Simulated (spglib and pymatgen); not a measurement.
Space group P-62m (No. 189); a = 7.5889 Å, b = 7.5889 Å, c = 3.7917 Å, α = 90.00°, β = 90.00°, γ = 120.00°

```json
[
 {"atom": "Tm", "site": "3g", "symmetry": "m2m", "x": "0.4048", "y": "0.4048", "z": "0.5000"},
 {"atom": "In", "site": "3f", "symmetry": "m2m", "x": "0.0000", "y": "0.2629", "z": "0.0000"},
 {"atom": "Pt", "site": "2c", "symmetry": "-6..", "x": "0.3333", "y": "0.6667", "z": "0.0000"},
 {"atom": "Pt", "site": "1b", "symmetry": "-62m", "x": "0.0000", "y": "0.0000", "z": "0.5000"}
]
```

Which reflections appear in the electron diffraction pattern down [112]?

one of each Friedel pair, out to 0.76 1/Å (kinematic intensities, thin crystal, no double diffraction; above 0.5 % of the strongest):

```csv
hkl,g (1/Å),d (Å),I (%)
2 -2 0,0.304,3.286,3.8
1 1 -1,0.373,2.682,64
2 0 -1,0.403,2.483,75
0 2 -1,0.403,2.483,75
3 -3 0,0.456,2.191,100
3 -1 -1,0.481,2.078,18
1 -3 1,0.481,2.078,18
4 -2 -1,0.589,1.697,5.5
2 -4 1,0.589,1.697,5.5
4 -4 0,0.609,1.643,6.9
5 -3 -1,0.714,1.401,33
3 -5 1,0.714,1.401,33
2 2 -2,0.746,1.341,7.6
5 -5 0,0.761,1.314,11
3 1 -2,0.761,1.314,7.2
1 3 -2,0.761,1.314,7.2
```

Structure: Materials Project mp-20103, relaxed with DFT. By spglib and pymatgen, symprec 0.01 Å.
